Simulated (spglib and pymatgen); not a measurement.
Here is the system:

```xyz
23
Lattice="2.8377 -9.3153 0.0000 2.8377 9.3153 0.0000 0.0000 0.0000 4.1263" Properties=species:S:1:pos:R:3 pbc="T T T"
Na     2.8377     2.5338     0.0000
Na     2.8377    -2.5338     0.0000
Na     0.0000     0.0000     0.0000
B      2.8377    -4.5496     2.0631
B      2.8377     4.5496     2.0631
B      1.3002    -3.7708     2.0631
B      4.3751     3.7708     2.0631
B      1.3002     3.7708     2.0631
B      4.3751    -3.7708     2.0631
B      2.8377     6.0736     0.8574
B      2.8377    -6.0736     3.2688
B      2.8377    -6.0736     0.8574
B      2.8377     6.0736     3.2688
B      2.8377     0.0000     0.8290
B      2.8377     0.0000     3.2973
B      3.7225    -0.8738     2.0631
B      1.9529     0.8738     2.0631
B      3.7225     0.8738     2.0631
B      1.9529    -0.8738     2.0631
B      4.8240    -2.1481     2.0631
B      0.8513     2.1481     2.0631
B      4.8240     2.1481     2.0631
B      0.8513    -2.1481     2.0631
```

Problem. Find the space group, the conventional cell and the occupied Wyckoff positions.

Solution. Orthorhombic, point group mmm, Pearson symbol oS46; the primitive cell holds 23 atoms. Sites, in one of the equivalent choices of origin:

Space group Cmmm (No. 65); a = 5.6753 Å, b = 18.6306 Å, c = 4.1263 Å, α = 90.00°, β = 90.00°, γ = 90.00°

| atom | site | symmetry | x | y | z |
|---|---|---|---|---|---|
| Na | 4i | m2m | 0.0000 | 0.3640 | 0.0000 |
| Na | 2a | mmm | 0.0000 | 0.0000 | 0.0000 |
| B | 4j | m2m | 0.5000 | 0.2442 | 0.5000 |
| B | 8q | ..m | 0.2291 | 0.2024 | 0.5000 |
| B | 8n | m.. | 0.0000 | 0.1740 | 0.2078 |
| B | 4l | mm2 | 0.0000 | 0.5000 | 0.2009 |
| B | 8q | ..m | 0.3441 | 0.0469 | 0.5000 |
| B | 8q | ..m | 0.1500 | 0.1153 | 0.5000 |

Coordinates from mp-262 of the Materials Project (computed, not measured). Worked out with spglib and pymatgen to 0.01 Å.
